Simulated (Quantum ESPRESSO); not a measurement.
pw.x input (Quantum ESPRESSO 7.5; LDA, PseudoDojo standard norm-conserving files, scalar-relativistic):

```
&CONTROL
  calculation = 'scf'
  pseudo_dir = './pseudo'
  outdir = './out'
  tprnfor = .true.
  tstress = .true.
/
&SYSTEM
  ibrav = 0
  nat = 5
  ntyp = 3
  ecutwfc = 84.0
  ecutrho = 336.0
  occupations = 'smearing'
  smearing = 'fd'
  degauss = 0.002
  nbnd = 36
/
&ELECTRONS
  conv_thr = 5e-10
/
ATOMIC_SPECIES
Mg 24.3050 Mg.upf
As 74.9216 As.upf
Ba 137.3270 Ba.upf
CELL_PARAMETERS angstrom
  4.492980079000   0.000000000000   0.000000000000
 -2.246490039000   3.891034887000   0.000000000000
  0.000000000000   0.000000000000   7.770060000000
ATOMIC_POSITIONS crystal
Mg   0.666666667000   0.333333333000   0.377260000000
Mg   0.333333333000   0.666666667000   0.622740000000
As   0.666666667000   0.333333333000   0.724760000000
As   0.333333333000   0.666666667000   0.275240000000
Ba   0.000000000000   0.000000000000   0.000000000000
K_POINTS automatic
9 9 4 0 0 0
```

End of the output:

```

[...]
     the Fermi energy is     7.3797 ev
!    total energy              =    -717.52934218 Ry
     estimated scf accuracy    <          5.0E-11 Ry
     smearing contrib. (-TS)   =      -0.00000000 Ry
     internal energy E=F+TS    =    -717.52934218 Ry
     The total energy is F=E-TS. E is the sum of the following terms:
     one-electron contribution =    -480.01371409 Ry
     hartree contribution      =     251.08045651 Ry
     xc contribution           =    -137.49471094 Ry
     ewald contribution        =    -351.10137365 Ry
     convergence has been achieved in  10 iterations
     Forces acting on atoms (cartesian axes, Ry/au):
     atom    1 type  1   force =     0.00000000    0.00000000   -0.00126531
     atom    2 type  1   force =     0.00000000    0.00000000    0.00126531
     atom    3 type  2   force =     0.00000000    0.00000000    0.00635644
     atom    4 type  2   force =    -0.00000000   -0.00000000   -0.00635644
     atom    5 type  3   force =     0.00000000    0.00000000    0.00000000
     Total force =     0.009166     Total SCF correction =     0.000045
     Computing stress (Cartesian axis) and pressure
          total   stress  (Ry/bohr**3)                   (kbar)     P=      -27.17
  -0.00017900   0.00000000   0.00000000          -26.33        0.00        0.00
   0.00000000  -0.00017900   0.00000000            0.00      -26.33        0.00
   0.00000000   0.00000000  -0.00019601            0.00        0.00      -28.83
```
In a gapped system the printed Fermi energy is only some level inside the gap.

Spin-orbit coupling is not included.

Geometry of the Materials Project entry, not relaxed at this level.
